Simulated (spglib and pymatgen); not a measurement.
The cell below is in an arbitrary setting: basis, origin, orientation and order of atoms are not standard.

```yaml
crystal:
  lattice:
    - [0.00000, 4.86504, 4.86504]
    - [0.00000, 0.00000, 4.86504]
    - [4.86504, 0.00000, 0.00000]
  atoms:
    - { symbol: Al, position: [0.45164, 0.00884, 0.70250] }
    - { symbol: Sn, position: [0.95164, 0.00884, 0.20250] }
    - { symbol: V, position: [0.21504, 0.74544, 0.70250] }
    - { symbol: V, position: [0.95164, 0.50884, 0.93910] }
    - { symbol: V, position: [0.68824, 0.27224, 0.70250] }
    - { symbol: V, position: [0.45164, 0.24544, 0.20250] }
    - { symbol: V, position: [0.45164, 0.77224, 0.20250] }
    - { symbol: V, position: [0.95164, 0.50884, 0.46590] }
```

**Question.** Determine the space group and list the independent atoms.

**Answer.** Cubic, point group m-3, Pearson symbol cP8; the primitive cell holds 8 atoms. Sites, in one of the equivalent choices of origin:

Space group Pm-3 (No. 200); a = b = c = 4.8650 Å, α = β = γ = 90.00°

| atom | site | symmetry | x | y | z |
|---|---|---|---|---|---|
| Al | 1b | m-3. | 0.5000 | 0.5000 | 0.5000 |
| V | 6f | mm2.. | 0.0000 | 0.5000 | 0.2634 |
| Sn | 1a | m-3. | 0.0000 | 0.0000 | 0.0000 |

Structure: Materials Project mp-1228822, relaxed with DFT. Worked out with spglib and pymatgen to 0.01 Å.
